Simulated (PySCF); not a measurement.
Gas-phase reaction: 2 GaH₃.NH₃ ⇌ 2 GaH + 5 H₂ + N₂

Method: PySCF energies (xtb for GFN2) plus ideal-gas RRHO corrections (1 bar). † marks an energy on the PBE0/def2-TZVP geometry and frequencies; other levels use their own. 6-31G* has spherical d functions here. All species are closed-shell singlets. B3LYP is the form with VWN-RPA correlation. Ga: all electrons, no relativistic terms. Adducts (GaH₃.NH₃) have no counterpoise correction, and HF, PBE, BLYP, B3LYP and PBE0 lack dispersion. GaH₃.NH₃, GaH: computed as isolated molecules; such fragments, hydroxides, amides, oligomers or adducts are transient or little studied in the gas. The harmonic model lacks anharmonicity and excited electronic states, which grow with temperature; levels with a mode under 35 cm⁻¹ are left out. Soft modes under 120 cm⁻¹ make the harmonic entropy rough for GaH₃.NH₃.

ΔH° and ΔS° at 298 K: B3LYP/6-31G* 351 kJ, 675 J/K; B3LYP/def2-TZVP† 356 kJ, 676 J/K; BLYP/def2-TZVP† 281 kJ, 676 J/K; GFN2-xTB 594 kJ, 678 J/K.

**Question.** With the heat capacities included, give log10 K (1 bar) at 600, 1000, 1400, 1600, 2000 K from B3LYP/6-31G*, B3LYP/def2-TZVP†, BLYP/def2-TZVP†, GFN2-xTB.

**Answer.** 
```
T (K)  B3LYP/6-31G*  B3LYP/def2-TZVP†  BLYP/def2-TZVP†  GFN2-xTB
-----  ------------  ----------------  ---------------  --------
600             5.3               4.8             11.4     -15.8
1000           17.9              17.7             21.6       5.2
1400           23.2              23.0             25.8      14.1
1600           24.8              24.6             27.1      16.8
2000           26.9              26.8             28.7      20.5
```
